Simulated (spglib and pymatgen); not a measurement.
**CrNi$_{2}$BO$_{5}$ in Pbam**

```cif
data_B4Cr4Ni8O20
_chemical_formula_sum 'Cr4 Ni8 B4 O20'
_space_group_name_H-M_alt 'Pbam'
_space_group_IT_number 55
_space_group_name_Hall '-P 2 2ab'
_cell_length_a 9.31168
_cell_length_b 12.24053
_cell_length_c 3.03187
_cell_angle_alpha 90.000
_cell_angle_beta 90.000
_cell_angle_gamma 90.000
loop_
_atom_site_label
_atom_site_type_symbol
_atom_site_symmetry_multiplicity
_atom_site_Wyckoff_symbol
_atom_site_fract_x
_atom_site_fract_y
_atom_site_fract_z
_atom_site_occupancy
Cr1 Cr 4 g 0.24100 0.38680 0.00000 1
Ni1 Ni 2 d 0.00000 0.50000 0.50000 1
Ni2 Ni 4 h 0.00080 0.21800 0.50000 1
Ni3 Ni 2 a 0.00000 0.00000 0.00000 1
B1 B 4 g 0.27270 0.13980 0.00000 1
O1 O 4 h 0.10840 0.35690 0.50000 1
O2 O 4 g 0.12470 0.14130 0.00000 1
O3 O 4 h 0.38240 0.42300 0.50000 1
O4 O 4 g 0.34770 0.23800 0.00000 1
O5 O 4 g 0.34880 0.04150 0.00000 1
```

**Question.** Decompose the zone-centre vibrations into irreducible representations and say which are IR or Raman active.

**Answer.** Point group mmm, 36 atoms in the primitive cell, 108 modes. Γ = 16Ag + 16B1g + 8B2g + 8B3g + 10Au + 10B1u + 20B2u + 20B3u. Acoustic: B1u + B2u + B3u. IR active: 9B1u + 19B2u + 19B3u. Raman active: 16Ag + 16B1g + 8B2g + 8B3g. Silent: 10Au. (Labels as in phonopy's character tables, standard setting.)

**Question.** Which tensor components does the point group allow?

**Answer.** 
```
Property                                                                               Result
------------------------  -------------------------------------------------------------------
Point group                                                                               mmm
Centre of inversion                                                                       yes
Chiral (Sohncke) group                                                                     no
Spontaneous polarisation                                                            forbidden
Dielectric tensor                                       3 independent; non-zero ε11, ε22, ε33
Piezoelectric tensor                                                                 all zero
Elastic tensor            9 independent; non-zero C11, C12, C13, C22, C23, C33, C44, C55, C66
```

(Cartesian frame: a along x, b in the xy plane; Voigt indices.)

Structure: Materials Project mp-1213761, relaxed with DFT. (spglib and pymatgen; tolerance 0.01 Å.)
